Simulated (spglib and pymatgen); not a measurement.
ReCl6 in R-3

Space group R-3, hexagonal axes (No. 148); a = 6.096 Å, b = 6.096 Å, c = 16.656 Å, α = 90.00°, β = 90.00°, γ = 120.00°

```tsv
atom	site	symmetry	x	y	z
Re	3a	-3.	0.0000	0.0000	0.0000
Cl	18f	1	0.3636	0.0232	0.2543
```

In the conventional cell, repeated periodically, the Re atom at (0.0000, 0.0000, 0.0000) of the first cell is replaced by Sc; no atom relaxes.

**Question.** Give the symmetry of the changed crystal and its independent sites.

**Answer.** Trigonal, point group -3 (order 6, from 6), Pearson symbol hP21. Sites in one of the equivalent settings:

Space group P-3 (No. 147); a = b = 6.0965 Å, c = 16.6562 Å, α = β = 90.00°, γ = 120.00°

```json
[
 {"atom": "Sc", "site": "1a", "symmetry": "-3..", "x": "0.0000", "y": "0.0000", "z": "0.0000"},
 {"atom": "Cl", "site": "6g", "symmetry": "1", "x": "0.3031", "y": "0.3101", "z": "0.0790"},
 {"atom": "Cl", "site": "6g", "symmetry": "1", "x": "0.3636", "y": "0.0232", "z": "0.2543"},
 {"atom": "Re", "site": "2d", "symmetry": "3..", "x": "0.6667", "y": "0.3333", "z": "0.3333"},
 {"atom": "Cl", "site": "6g", "symmetry": "1", "x": "0.0303", "y": "0.3566", "z": "0.5876"}
]
```

Structure: Materials Project mp-1078114, relaxed with DFT. Analysis: spglib and pymatgen, 0.01 Å.
